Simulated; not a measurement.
How a calculation on VBi (F-43m, 2 atoms in the cell) responds to its settings

```
CELL_PARAMETERS angstrom
      0.00000     3.30092     3.30092
      3.30092     0.00000     3.30092
      3.30092     3.30092     0.00000
ATOMIC_POSITIONS crystal
  Bi 0.25000 0.25000 0.25000
  V  0.00000 0.00000 0.00000
```
Moments meant for the start (each program seeds them in its own way; μB, in the order of the atoms Bi V): 0.0 2.0.

Base run A: the program with PBEsol, default PAW files made with PBE, self-consistent single point.

Its settings: kpoints.mp_grid.grid = 11 11 11; hamiltonian.xc = pbesol; hamiltonian.pseudopotentials = {kind: paw} (the program's default PAW files); magnetization.spin_polarized = true; scf.occupations.method = fermi_dirac; scf.occupations.width = 0.05 eV.

The starting cell was generated: these elements placed on a structure prototype, without a prior relaxation; it need not be a known phase or ordering of this composition. Its lattice was rescaled by a random factor within 2.5 % of one. With one magnetic atom in the cell only a parallel order is possible. In the base run, with a pressure of about -6 GPa the cell is away from its equilibrium volume at this level. The program's pressure includes its estimate of the finite-basis (Pulay) stress.

ΔF is the free energy per atom less that of run A. 

```
run  kpoints.mp_grid.grid, scf.occupations.width  ΔF (meV/atom)  pressure (GPa)  size of the net moment (μB/atom)  TS (meV/atom)  k-points
---  -------------------------------------------  -------------  --------------  --------------------------------  -------------  --------
A                              11 11 11, 0.05 eV           0.00           -5.81                              1.00           11.1        56
B                                 8 8 8, 0.03 eV            3.0           -5.81                              1.00            3.0        29
C                                  8 8 8, 0.1 eV          -18.3           -5.77                              1.00           49.2        29
D                                  8 8 8, 0.3 eV         -199.9           -4.99                              1.08          395.8        29
E                              10 10 10, 0.03 eV            3.1           -5.81                              1.00            3.0        47
F                               10 10 10, 0.1 eV          -18.2           -5.77                              1.00           49.3        47
G                               10 10 10, 0.3 eV         -199.9           -4.99                              1.08          395.8        47
H                              11 11 11, 0.03 eV            3.2           -5.81                              1.00            3.2        56
I                               11 11 11, 0.1 eV          -18.2           -5.77                              1.00           49.3        56
J                               11 11 11, 0.3 eV         -199.9           -4.99                              1.08          395.8        56
K                              14 14 14, 0.03 eV            3.2           -5.81                              1.00            3.1       104
L                               14 14 14, 0.1 eV          -18.2           -5.77                              1.00           49.3       104
M                               14 14 14, 0.3 eV         -199.9           -4.99                              1.08          395.8       104
```

Run D against A: The free energy drops by 200 meV/atom, the pressure goes from -5.81 to -4.99 GPa and the size of the net moment goes from 1.00 to 1.08 μB/atom.

Run F against A: The free energy falls by 18.2 meV/atom, the pressure hardly changes (-5.81 to -5.77 GPa) and the size of the net moment stays at 1.00 μB/atom.

Keys are those of the program.
